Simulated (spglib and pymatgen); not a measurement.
Space group C2/m (No. 12); a = 11.8848 Å, b = 8.5341 Å, c = 8.4965 Å, α = γ = 90.00°, β = 133.55°

```json
[
 {"atom": "Bi", "site": "4i", "symmetry": "m", "x": "0.2495", "y": "0.0000", "z": "0.2639"},
 {"atom": "Bi", "site": "4i", "symmetry": "m", "x": "0.2033", "y": "0.0000", "z": "0.6858"},
 {"atom": "Pd", "site": "4f", "symmetry": "-1", "x": "0.2500", "y": "0.2500", "z": "0.5000"},
 {"atom": "Pd", "site": "4i", "symmetry": "m", "x": "0.0312", "y": "0.0000", "z": "0.8126"},
 {"atom": "Pd", "site": "4h", "symmetry": "2", "x": "0.5000", "y": "0.2148", "z": "0.5000"},
 {"atom": "Se", "site": "8j", "symmetry": "1", "x": "0.4694", "y": "0.2113", "z": "0.1821"}
]
```

Problem. List the strongest reflections for Co Kα radiation (λ = 1.79026 Å).

Solution. Simulated powder pattern, Co Kα, λ = 1.79026 Å (kinematic, ideal powder, no thermal factors, no anomalous dispersion; the 30 strongest lines at most, above 1 %, up to 2θ = 90°):

```json
[
 {"2θ (°)": "16.72", "I/Imax (%)": "66", "hkl": "(001)"},
 {"2θ (°)": "16.98", "I/Imax (%)": "32", "hkl": "(110)"},
 {"2θ (°)": "24.22", "I/Imax (%)": "17", "hkl": "(020)"},
 {"2θ (°)": "24.34", "I/Imax (%)": "14", "hkl": "(-2 0 2)"},
 {"2θ (°)": "33.80", "I/Imax (%)": "26", "hkl": "(002)"},
 {"2θ (°)": "34.35", "I/Imax (%)": "83", "hkl": "(220)"},
 {"2θ (°)": "34.61", "I/Imax (%)": "100", "hkl": "(-2 2 2)"},
 {"2θ (°)": "35.07", "I/Imax (%)": "49", "hkl": "(-4 0 2)"},
 {"2θ (°)": "37.99", "I/Imax (%)": "30", "hkl": "(201)"},
 {"2θ (°)": "38.46", "I/Imax (%)": "28", "hkl": "(-2 0 3)"},
 {"2θ (°)": "38.71", "I/Imax (%)": "45", "hkl": "(130)"},
 {"2θ (°)": "39.32", "I/Imax (%)": "14", "hkl": "(-4 0 3)"},
 {"2θ (°)": "42.02", "I/Imax (%)": "91", "hkl": "(022)"},
 {"2θ (°)": "43.08", "I/Imax (%)": "96", "hkl": "(-4 2 2)"},
 {"2θ (°)": "46.32", "I/Imax (%)": "27", "hkl": "(-4 2 1)"},
 {"2θ (°)": "46.71", "I/Imax (%)": "21", "hkl": "(-4 2 3)"},
 {"2θ (°)": "46.74", "I/Imax (%)": "16", "hkl": "(-5 1 2)"},
 {"2θ (°)": "49.12", "I/Imax (%)": "49", "hkl": "(400)"},
 {"2θ (°)": "49.61", "I/Imax (%)": "61", "hkl": "(040)"},
 {"2θ (°)": "49.88", "I/Imax (%)": "57", "hkl": "(-4 0 4)"},
 {"2θ (°)": "57.88", "I/Imax (%)": "30", "hkl": "(023)"},
 {"2θ (°)": "62.20", "I/Imax (%)": "18", "hkl": "(-4 4 2)"},
 {"2θ (°)": "62.29", "I/Imax (%)": "14", "hkl": "(-6 2 2)"},
 {"2θ (°)": "62.78", "I/Imax (%)": "17", "hkl": "(-6 2 4)"},
 {"2θ (°)": "72.40", "I/Imax (%)": "24", "hkl": "(440)"},
 {"2θ (°)": "73.00", "I/Imax (%)": "30", "hkl": "(-4 4 4)"},
 {"2θ (°)": "74.11", "I/Imax (%)": "21", "hkl": "(-8 0 4)"},
 {"2θ (°)": "87.77", "I/Imax (%)": "13", "hkl": "(062)"},
 {"2θ (°)": "88.49", "I/Imax (%)": "16", "hkl": "(-4 6 2)"},
 {"2θ (°)": "89.62", "I/Imax (%)": "14", "hkl": "(-8 2 6)"}
]
```

Structure: Materials Project mp-1103697, relaxed with DFT. Analysis: spglib and pymatgen, 0.01 Å.
